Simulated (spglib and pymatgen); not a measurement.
NbP2: one structure

The cell below is in an arbitrary setting: basis, origin, orientation and order of atoms are not standard.

```yaml
crystal:
  lattice:
    - [-4.44400, 1.65186, 0.00000]
    - [-8.12625, -1.65186, 6.62290]
    - [0.76175, -1.65186, 6.62290]
  atoms:
    - { symbol: Nb, position: [0.41530, 0.77513, 0.79574] }
    - { symbol: Nb, position: [0.01296, 0.09483, 0.07370] }
    - { symbol: P, position: [0.31261, 0.53227, 0.93591] }
    - { symbol: P, position: [0.68774, 0.06766, 0.77565] }
    - { symbol: P, position: [0.11565, 0.33769, 0.93353] }
    - { symbol: P, position: [0.74052, 0.80230, 0.09379] }
```

Task: Reduce this cell to its standard setting and name the space group.

Result: Monoclinic, point group 2/m, Pearson symbol mS12; the primitive cell holds 6 atoms. Sites, in one of the equivalent choices of origin:

Space group C2/m (No. 12); a = 8.888 Å, b = 3.304 Å, c = 7.578 Å, α = γ = 90.00°, β = 119.07°

| atom | site | symmetry | x | y | z |
|---|---|---|---|---|---|
| Nb | 4i | m | 0.1599 | 0.0000 | 0.2012 |
| P | 4i | m | 0.4027 | 0.0000 | 0.0985 |
| P | 4i | m | 0.1327 | 0.0000 | 0.5264 |

Structure: Materials Project mp-1077116, relaxed with DFT. (spglib and pymatgen; tolerance 0.01 Å.)
